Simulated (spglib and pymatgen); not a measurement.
Nd(GeIr)2: tetragonal, a = 4.2667 Å, b = 4.2667 Å, c = 10.0543 Å, α = 90.00°, β = 90.00°, γ = 90.00°.

Q: Give the spacings of the planes (-2 0 3) and (2 2 -1) and the angle between them.

A: d(-2 0 3) = 1.800 Å, d(2 2 -1) = 1.492 Å, angle between normals 132.0°; both lie in the zone [-3 2 -2].

Q: Give the spacings of the planes (321) and (332) and the angle between them.

A: d(321) = 1.175 Å, d(332) = 0.986 Å, angle between normals 12.1°; both lie in the zone [1 -3 3].

Q: Compute d for (3 -1 2) and (1 2 -1) and their interplanar angle.

A: d(3 -1 2) = 1.303 Å, d(1 2 -1) = 1.875 Å, angle between normals 85.1°; both lie in the zone [-3 5 7].

Coordinates from mp-1080558 of the Materials Project (computed, not measured). Analysis: spglib and pymatgen, 0.01 Å.
